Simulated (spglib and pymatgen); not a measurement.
Simulated powder pattern, Cu Kα1, λ = 1.54056 Å (kinematic, ideal powder, no thermal factors, no anomalous dispersion; the 14 strongest lines at most, above 1 %, up to 2θ = 90°):

```
2θ (°)  I/Imax (%)
------  ----------
21.70           36
28.20           47
33.21          100
33.37           78
40.30           83
45.85           27
49.32           27
53.17           53
58.31           28
62.26           23
65.51           23
68.77           12
68.87           19
82.83           15
```

Task: Which structure gives this pattern?
A. EuGe3Ir, I4mm (No. 107), a = b = 4.4723 Å, c = 10.1348 Å, α = β = γ = 90.00°
B. Sr(GeIr)2, I4/mmm (No. 139), a = b = 4.2043 Å, c = 10.8015 Å, α = β = γ = 90.00°
C. CeGe3Ir, I4mm (No. 107), a = b = 4.4182 Å, c = 10.0682 Å, α = β = γ = 90.00°

Result: A, EuGe3Ir, I4mm (No. 107), a = b = 4.4723 Å, c = 10.1348 Å, α = β = γ = 90.00°

Other candidates: Sr(GeIr)2, DFT-relaxed, Materials Project mp-978853; CeGe3Ir, DFT-relaxed, Materials Project mp-13122.

Coordinates from mp-1068715 of the Materials Project (computed, not measured). Analysis: spglib and pymatgen, 0.01 Å.
